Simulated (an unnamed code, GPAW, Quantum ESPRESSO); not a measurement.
One structure in several programs: SbPd (P1, 4 atoms in the cell)

Self-consistent single point.

```xyz
4
Lattice="4.1116 0.0000 0.0000 -2.0558 3.5607 0.0000 0.0000 0.0000 5.6411" Properties=species:S:1:pos:R:3 pbc="T T T"
Sb     0.0006     2.3950     1.4185
Sb     2.0829     1.1786     4.2369
Pd    -0.0014     0.0318     0.0344
Pd    -0.0263    -0.0447     2.7718
```

Shared settings, as the unnamed code writes them: kpoints.mp_grid.grid = 5 5 4; scf.occupations.method = gaussian; scf.occupations.width = 0.0073 Ry. Potentials and cutoffs stand in the table.

```json
[
 {"code": "unnamed code", "model": "LDA (PW92), PAW files made with PBE", "pressure (GPa)": "-5.28", "largest force (eV/Å)": "0.666", "cutoff": "30.9 Ry"},
 {"code": "Quantum ESPRESSO", "model": "LDA (PZ), PSlibrary PAW (LDA) pseudopotentials", "pressure (GPa)": "-5.83", "largest force (eV/Å)": "0.687", "cutoff": "40 Ry"},
 {"code": "GPAW", "model": "LDA (Perdew-Wang 92), GPAW PAW datasets LDA (gpaw-data 1.0.1)", "pressure (GPa)": "-5.53", "largest force (eV/Å)": "0.656", "cutoff": "600 eV"}
]
```

Size of the force on each atom (eV/Å): Sizes of forces hide their directions.

```json
[
 {"code": "unnamed code", "Sb1": "0.203", "Sb2": "0.201", "Pd3": "0.538", "Pd4": "0.666"},
 {"code": "Quantum ESPRESSO", "Sb1": "0.207", "Sb2": "0.205", "Pd3": "0.557", "Pd4": "0.687"},
 {"code": "GPAW", "Sb1": "0.198", "Sb2": "0.196", "Pd3": "0.533", "Pd4": "0.656"}
]
```

On the unnamed code's run: spin-orbit coupling is off. Spin polarisation is off.

The spread over the programs that give each value: pressure within 0.55 GPa; largest force within 0.031 eV/Å.

The unnamed code's pressure is given at a fixed set of plane waves, as the other plane-wave codes print theirs. The same LDA comes in different parametrisations, which differ slightly.

On the base mesh (5 5 3) the same programs gave: the unnamed code pressure -5.66 GPa; Quantum ESPRESSO pressure -6.22 GPa; GPAW pressure -5.90 GPa.

The values differ from the base mesh's, so the mesh still matters here: the table compares the programs at equal settings.

The starting cell comes from a database of computed structures (which also holds hypothetical and non-ambient phases and stackings), without a prior relaxation at this level. Its atoms were displaced at random from the sites of space group no. 194.

Left out of this page: CP2K (on another mesh).

Keys are those of the unnamed code.
